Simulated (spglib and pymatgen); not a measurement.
# Tb₂SnAu₂ in P4/mbm

```cif
data_Au4Sn2Tb4
_chemical_formula_sum 'Tb4 Sn2 Au4'
_space_group_name_H-M_alt 'P4/mbm'
_space_group_IT_number 127
_space_group_name_Hall '-P 4 2ab'
_cell_length_a 7.91660
_cell_length_b 7.91660
_cell_length_c 3.75258
_cell_angle_alpha 90.000
_cell_angle_beta 90.000
_cell_angle_gamma 90.000
loop_
_atom_site_label
_atom_site_type_symbol
_atom_site_symmetry_multiplicity
_atom_site_Wyckoff_symbol
_atom_site_fract_x
_atom_site_fract_y
_atom_site_fract_z
_atom_site_occupancy
Tb1 Tb 4 h 0.17009 0.32991 0.50000 1
Sn1 Sn 2 a 0.00000 0.00000 0.00000 1
Au1 Au 4 g 0.37300 0.12700 0.00000 1
```

Question: How many optical modes are there at Γ, of which symmetry, and which show in IR and Raman spectra?

Answer: Point group 4/mmm, 10 atoms in the primitive cell, 30 modes. Γ = 2A1g + 2A2g + 2B1g + 2B2g + 2Eg + A1u + 3A2u + 2B1u + 6Eu. Acoustic: A2u + Eu. IR active: 2A2u + 5Eu. Raman active: 2A1g + 2B1g + 2B2g + 2Eg. Silent: 2A2g + A1u + 2B1u. (Labels as in phonopy's character tables, standard setting.)

Coordinates from mp-1079634 of the Materials Project (computed, not measured). Analysis: spglib and pymatgen, 0.01 Å.
